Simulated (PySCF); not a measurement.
Gas-phase reaction: H₃SiPH₂ + 5 PO₂ → 3 HPO₃ + 3 P + H₂SiO

Energies from PySCF (xtb for GFN2), thermal terms from the rigid-rotor harmonic-oscillator model, ideal gas at 1 bar. † marks an energy on the PBE0/def2-TZVP geometry and frequencies; other levels use their own. MP2 and CCSD(T) freeze the core. Open shells (unrestricted): PO₂ (multiplicity 2), P (multiplicity 4); the rest are closed-shell singlets. GFN2 has no spin-polarisation term. HPO₃, H₂SiO: computed as isolated molecules; such fragments, hydroxides, amides, oligomers or adducts are transient or little studied in the gas. MP2 isn't extrapolated to the basis-set limit. CCSD(T) isn't extrapolated to the basis-set limit. Warning, large T1 diagnostic: H₂SiO (CCSD(T)/def2-TZVPP†).

```json
[
 {"level": "BLYP/def2-TZVP†", "ΔH°(298 K), kJ": "370"},
 {"level": "CCSD(T)/def2-TZVPP†", "ΔH°(298 K), kJ": "92"},
 {"level": "GFN2-xTB", "ΔH°(298 K), kJ": "334"},
 {"level": "M06-2X/def2-TZVP†", "ΔH°(298 K), kJ": "143"},
 {"level": "MP2/def2-SVP†", "ΔH°(298 K), kJ": "___"},
 {"level": "PBE0/def2-QZVP†", "ΔH°(298 K), kJ": "193"},
 {"level": "PBE0/def2-SVP†", "ΔH°(298 K), kJ": "___"},
 {"level": "PBE0/def2-TZVP", "ΔH°(298 K), kJ": "___"},
 {"level": "r2SCAN/def2-TZVP†", "ΔH°(298 K), kJ": "261"},
 {"level": "LDA/def2-TZVP†", "ΔH°(298 K), kJ": "369"},
 {"level": "ωB97M-V/def2-TZVP†", "ΔH°(298 K), kJ": "___"}
]
```

**Question.** What belongs in the gaps?

**Answer.** 
- MP2/def2-SVP†, ΔH°(298 K), kJ: 13
- PBE0/def2-SVP†, ΔH°(298 K), kJ: 135
- PBE0/def2-TZVP, ΔH°(298 K), kJ: 196
- ωB97M-V/def2-TZVP†, ΔH°(298 K), kJ: 194
